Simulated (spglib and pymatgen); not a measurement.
Space group P4/mnc (No. 128); a = b = 5.909 Å, c = 6.910 Å, α = β = γ = 90.00°

```csv
atom,site,symmetry,x,y,z
Ta,8h,m..,0.3146,0.1641,0.0000
B,8g,..2,0.1137,0.3863,0.2500
Os,4e,4..,0.0000,0.0000,0.2780
```

Q: Expand the sites to the full conventional cell.

A: 20 atoms, in fractional coordinates:

| atom | x | y | z |
|---|---|---|---|
| Ta | 0.1641 | 0.6854 | 0.0000 |
| Ta | 0.1854 | 0.6641 | 0.5000 |
| Ta | 0.3146 | 0.1641 | 0.0000 |
| Ta | 0.3359 | 0.1854 | 0.5000 |
| Ta | 0.6641 | 0.8146 | 0.5000 |
| Ta | 0.6854 | 0.8359 | 0.0000 |
| Ta | 0.8146 | 0.3359 | 0.5000 |
| Ta | 0.8359 | 0.3146 | 0.0000 |
| B | 0.1137 | 0.3863 | 0.2500 |
| B | 0.1137 | 0.3863 | 0.7500 |
| B | 0.3863 | 0.8863 | 0.2500 |
| B | 0.3863 | 0.8863 | 0.7500 |
| B | 0.6137 | 0.1137 | 0.2500 |
| B | 0.6137 | 0.1137 | 0.7500 |
| B | 0.8863 | 0.6137 | 0.2500 |
| B | 0.8863 | 0.6137 | 0.7500 |
| Os | 0.0000 | 0.0000 | 0.2780 |
| Os | 0.0000 | 0.0000 | 0.7220 |
| Os | 0.5000 | 0.5000 | 0.2220 |
| Os | 0.5000 | 0.5000 | 0.7780 |

The structure is the DFT-relaxed one (GGA, GGA+U or r2SCAN) of Materials Project entry mp-1189186. Analysis: spglib and pymatgen, 0.01 Å.
